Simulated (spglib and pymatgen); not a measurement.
An unreduced description of a crystal follows.

```yaml
crystal:
  lattice:
    - [0.00000, 5.85696, 5.85696]
    - [5.85696, 5.85696, 11.71392]
    - [5.85696, 5.85696, 0.00000]
  atoms:
    - { symbol: Bi, position: [0.58127, 0.98994, 0.12129] }
    - { symbol: Cl, position: [0.11667, 0.22224, 0.88899] }
    - { symbol: Cl, position: [0.04587, 0.75764, 0.35359] }
    - { symbol: Cl, position: [0.04587, 0.75764, 0.88899] }
    - { symbol: Cl, position: [0.58127, 0.75764, 0.35359] }
    - { symbol: Cl, position: [0.58127, 0.22224, 0.88899] }
    - { symbol: Cl, position: [0.11667, 0.22224, 0.35359] }
    - { symbol: Cs, position: [0.58127, 0.23994, 0.37129] }
    - { symbol: Cs, position: [0.58127, 0.73994, 0.87129] }
    - { symbol: Rb, position: [0.58127, 0.48994, 0.62129] }
```

Reduce this cell to its standard setting and name the space group.

Cubic, point group m-3m, Pearson symbol cF40; the primitive cell holds 10 atoms. Sites, in one of the equivalent choices of origin:

Space group Fm-3m (No. 225); a = b = c = 11.714 Å, α = β = γ = 90.00°

| atom | site | symmetry | x | y | z |
|---|---|---|---|---|---|
| Cs | 8c | -43m | 0.2500 | 0.2500 | 0.2500 |
| Rb | 4b | m-3m | 0.5000 | 0.5000 | 0.5000 |
| Bi | 4a | m-3m | 0.0000 | 0.0000 | 0.0000 |
| Cl | 24e | 4m.m | 0.0000 | 0.0000 | 0.2323 |

Structure: Materials Project mp-1112129, relaxed with DFT. (spglib and pymatgen; tolerance 0.01 Å.)
